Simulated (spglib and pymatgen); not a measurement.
**Rb3Nb2Br9: a form to analyse**

Space group P6₃/mmc (No. 194); a = 7.7088 Å, b = 7.7088 Å, c = 18.0159 Å, α = 90.00°, β = 90.00°, γ = 120.00°

| atom | site | symmetry | x | y | z |
|---|---|---|---|---|---|
| Rb | 2b | -6m2 | 0.0000 | 0.0000 | 0.2500 |
| Rb | 4f | 3m. | 0.3333 | 0.6667 | 0.0672 |
| Nb | 4f | 3m. | 0.6667 | 0.3333 | 0.1750 |
| Br | 12k | .m. | 0.3437 | 0.1718 | 0.0928 |
| Br | 6h | mm2 | 0.0157 | 0.5079 | 0.2500 |

Primitive lattice vectors (Å):
```
 7.7088   0.0000   0.0000
-3.8544   6.6760   0.0000
 0.0000   0.0000  18.0159
```

Problem. Compute the reciprocal basis b1, b2, b3 (a_i·b_j = 2π δ_ij).

Solution. rows in 1/Å:
```
0.8151  0.4706  0.0000
0.0000  0.9412  0.0000
0.0000  0.0000  0.3488
```

Zone volume 0.2675 Å⁻³.

Problem. Reduce the Γ-centred 5×5×2 Monkhorst–Pack mesh by symmetry and time reversal: how many points are left?

Solution. 10 of 50.

The structure is the DFT-relaxed one (GGA, GGA+U or r2SCAN) of Materials Project entry mp-29413. Worked out with spglib and pymatgen to 0.01 Å.
